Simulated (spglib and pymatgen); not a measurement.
Space group R-3m, hexagonal axes (No. 166); a = b = 3.314 Å, c = 32.432 Å, α = β = 90.00°, γ = 120.00°

```csv
atom,site,symmetry,x,y,z
Zr,6c,3m,0.0000,0.0000,0.1255
Zr,6c,3m,0.0000,0.0000,0.3760
C,6c,3m,0.0000,0.0000,0.2519
C,3b,-3m,0.0000,0.0000,0.5000
N,3a,-3m,0.0000,0.0000,0.0000
```

The cell is strained by +3 % along [100]; perpendicular directions and fractional coordinates are kept.

Problem. Which space group has the crystal after this change?

Solution. Monoclinic, point group 2/m (order 4, from 12), Pearson symbol mS16. Sites in one of the equivalent settings:

Space group C2/m (No. 12); a = 5.741 Å, b = 3.414 Å, c = 10.979 Å, α = 90.00°, β = 100.04°, γ = 90.00°

| atom | site | symmetry | x | y | z |
|---|---|---|---|---|---|
| Zr | 4i | m | 0.1255 | 0.0000 | 0.3765 |
| Zr | 4i | m | 0.3760 | 0.0000 | 0.1280 |
| C | 4i | m | 0.2481 | 0.5000 | 0.2443 |
| C | 2d | 2/m | 0.0000 | 0.5000 | 0.5000 |
| N | 2a | 2/m | 0.0000 | 0.0000 | 0.0000 |

The structure is the DFT-relaxed one (GGA, GGA+U or r2SCAN) of Materials Project entry mp-1215389. By spglib and pymatgen, symprec 0.01 Å.
